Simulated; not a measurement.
Input (CCSDTQ/cc-pV(D+d)Z): A basis named .json is the Basis Set Exchange file of that set.

Input for the program:
```yaml
crystal:
  periodic: [false, false, false]
  atoms:
    - {symbol: Al, position_ang: [-0.00000000, -0.00000000, -0.68384703]}
    - {symbol: F, position_ang: [0.00000000, 0.00000000, 0.98777904]}
basis:
  gaussian:
    orbitals: cc-pV_D+d_Z.json
magnetization: {spin_polarized: false}
correlation: {method: ccsdtq, electrons: outside_noble_gas}
```

Output:

```
Functional definition: HF
integrals: 0.01 GiB planned
651 factors; integrals over basis functions are off by at most 2.0e-7 eV
mean field: 0.08 GiB planned
mean field evaluation 1: about -9288.9451 eV, gradient 3.0e1 eV
mean field evaluation 2: about -9288.9464 eV, gradient 3.0e1 eV
mean field evaluation 4: about -9290.7245 eV, gradient 1.4e0 eV
mean field evaluation 8: about -9290.7357 eV, gradient 5.2e-4 eV
mean field evaluation 16: about -9290.7357 eV, gradient 2.5e-6 eV
mean field -9290.73573575 eV, -341.4282408018 hartree, gradient 2.5e-6 eV, S^2 0.000000; 0 other end points of the search recorded, 0 dependent functions left out
6 core orbitals not correlated
reference -9290.73573575 eV, -341.4282408018 hartree; 5, 5 occupied and 26, 26 virtual orbitals, 651 factors
second order -6.42118517 eV of doubles, -0.00000000 eV of singles
coupled cluster: 0.88 GiB planned
cycle   1  -6.49053896 eV  change   -6.9e-2 eV  update   9.3e-2
cycle   2  -6.77115427 eV  change   -2.8e-1 eV  update   5.2e-2
cycle   3  -6.92451292 eV  change   -1.5e-1 eV  update   2.9e-2
cycle   4  -6.91995707 eV  change    4.6e-3 eV  update   1.1e-2
cycle   5  -6.91297653 eV  change    7.0e-3 eV  update   5.8e-3
cycle   6  -6.91665113 eV  change   -3.7e-3 eV  update   3.7e-3
cycle   7  -6.91833938 eV  change   -1.7e-3 eV  update   2.1e-3
cycle   8  -6.91747079 eV  change    8.7e-4 eV  update   1.4e-3
cycle   9  -6.91729364 eV  change    1.8e-4 eV  update   8.5e-4
cycle  10  -6.91750672 eV  change   -2.1e-4 eV  update   5.0e-4
cycle  11  -6.91745982 eV  change    4.7e-5 eV  update   3.0e-4
cycle  12  -6.91745863 eV  change    1.2e-6 eV  update   1.6e-4
cycle  13  -6.91746024 eV  change   -1.6e-6 eV  update   1.9e-5
cycle  14  -6.91746129 eV  change   -1.1e-6 eV  update   1.7e-5
cycle  15  -6.91745969 eV  change    1.6e-6 eV  update   1.7e-5
cycle  16  -6.91745897 eV  change    7.2e-7 eV  update   7.8e-6
cycle  17  -6.91745865 eV  change    3.3e-7 eV  update   1.4e-6
cycle  18  -6.91745866 eV  change   -1.2e-8 eV  update   6.4e-7
Total energy: -9297.65319441 eV, -341.6824527187 hartree
```
